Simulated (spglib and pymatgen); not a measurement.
Space group Pm-3m (No. 221); a = b = c = 3.8394 Å, α = β = γ = 90.00°

```tsv
atom	site	symmetry	x	y	z
Fe	3c	4/mm.m	0.0000	0.5000	0.5000
Rh	1a	m-3m	0.0000	0.0000	0.0000
N	1b	m-3m	0.5000	0.5000	0.5000
```

**Question.** List the strongest reflections for Cu Kα radiation (λ = 1.54184 Å).

**Answer.** Simulated powder pattern, Cu Kα, λ = 1.54184 Å (kinematic, ideal powder, no thermal factors, no anomalous dispersion; the 30 strongest lines at most, above 1 %, up to 2θ = 90°):

```
2θ (°)  d (Å)  I/Imax (%)          hkl
------  -----  ----------  -----------
23.17   3.839         4.6        (100)
32.99   2.715          14        (110)
40.70   2.217         100        (111)
47.35   1.920          56        (200)
53.36   1.717         2.4        (210)
58.92   1.567         4.6        (211)
69.21   1.357          33        (220)
74.08   1.280         1.3  (221)+(300)
78.83   1.214         2.0        (310)
83.51   1.158          33        (311)
88.14   1.108          11        (222)
```

Coordinates from mp-580234 of the Materials Project (computed, not measured). Analysis: spglib and pymatgen, 0.01 Å.
